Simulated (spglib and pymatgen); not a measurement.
# Hf(Al2Fe)4 in I4/mmm

```cif
data_Al16Fe8Hf2
_chemical_formula_sum 'Hf2 Al16 Fe8'
_space_group_name_H-M_alt 'I4/mmm'
_space_group_IT_number 139
_space_group_name_Hall '-I 4 2'
_cell_length_a 8.56904
_cell_length_b 8.56904
_cell_length_c 4.99008
_cell_angle_alpha 90.000
_cell_angle_beta 90.000
_cell_angle_gamma 90.000
loop_
_atom_site_label
_atom_site_type_symbol
_atom_site_symmetry_multiplicity
_atom_site_Wyckoff_symbol
_atom_site_fract_x
_atom_site_fract_y
_atom_site_fract_z
_atom_site_occupancy
Hf1 Hf 2 a 0.00000 0.00000 0.00000 1
Al1 Al 8 i 0.00000 0.33733 0.00000 1
Al2 Al 8 j 0.00000 0.21704 0.50000 1
Fe1 Fe 8 f 0.25000 0.25000 0.25000 1
```

Decompose the zone-centre vibrations into irreducible representations and say which are IR or Raman active.

Point group 4/mmm, 13 atoms in the primitive cell, 39 modes. Γ = 2A1g + 2A2g + 2B1g + 2B2g + 2Eg + A1u + 5A2u + 2B1u + 3B2u + 8Eu. Acoustic: A2u + Eu. IR active: 4A2u + 7Eu. Raman active: 2A1g + 2B1g + 2B2g + 2Eg. Silent: 2A2g + A1u + 2B1u + 3B2u. (Labels as in phonopy's character tables, standard setting.)

Coordinates from mp-1104561 of the Materials Project (computed, not measured). Worked out with spglib and pymatgen to 0.01 Å.
